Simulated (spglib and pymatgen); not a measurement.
## Ba₃LiOs₂O₉ in P6₃/mmc

Space group P6₃/mmc (No. 194); a = b = 5.845 Å, c = 14.090 Å, α = β = 90.00°, γ = 120.00°

| atom | site | symmetry | x | y | z |
|---|---|---|---|---|---|
| Ba | 2b | -6m2 | 0.0000 | 0.0000 | 0.2500 |
| Ba | 4f | 3m. | 0.6667 | 0.3333 | 0.0868 |
| Li | 2a | -3m. | 0.0000 | 0.0000 | 0.0000 |
| Os | 4f | 3m. | 0.3333 | 0.6667 | 0.1600 |
| O | 6h | mm2 | 0.0148 | 0.5074 | 0.2500 |
| O | 12k | .m. | 0.1764 | 0.3527 | 0.0875 |

How many optical modes are there at Γ, of which symmetry, and which show in IR and Raman spectra?

Point group 6/mmm, 30 atoms in the primitive cell, 90 modes. Γ = 5A1g + 2A2g + 6B1g + B2g + 6E1g + 8E2g + A1u + 7A2u + 2B1u + 6B2u + 9E1u + 7E2u. Acoustic: A2u + E1u. IR active: 6A2u + 8E1u. Raman active: 5A1g + 6E1g + 8E2g. Silent: 2A2g + 6B1g + B2g + A1u + 2B1u + 6B2u + 7E2u. (Labels as in phonopy's character tables, standard setting.)

Structure: Materials Project mp-542207, relaxed with DFT. Analysis: spglib and pymatgen, 0.01 Å.
